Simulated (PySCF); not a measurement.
Gas-phase reaction: 2 Ge3H8 + H2 = 3 Ge2H6

Method: PySCF energies plus ideal-gas RRHO corrections (1 bar). † marks an energy on the PBE0/def2-TZVP geometry and frequencies; other levels use their own. MP2 and CCSD(T) freeze the core. 6-31G* has spherical d functions here. All species are closed-shell singlets. B3LYP is the form with VWN-RPA correlation. Ge: all electrons, no relativistic terms. MP2 isn't extrapolated to the basis-set limit. CCSD(T) isn't extrapolated to the basis-set limit.

```csv
level,"ΔH°(298 K), kJ"
B3LYP/6-31G*,…
B3LYP/def2-TZVP†,13
BLYP/def2-TZVP†,…
CCSD(T)/def2-SVP†,10
HF/def2-TZVP†,…
M06-2X/def2-TZVP†,29
MP2/def2-SVP†,18
PBE/def2-SVP,…
PBE/def2-TZVP†,24
PBE0/def2-QZVP†,19
PBE0/def2-TZVP,20
```

Fill in the missing entries.


- B3LYP/6-31G*, ΔH°(298 K), kJ: 16
- BLYP/def2-TZVP†, ΔH°(298 K), kJ: 15
- HF/def2-TZVP†, ΔH°(298 K), kJ: -5
- PBE/def2-SVP, ΔH°(298 K), kJ: 15
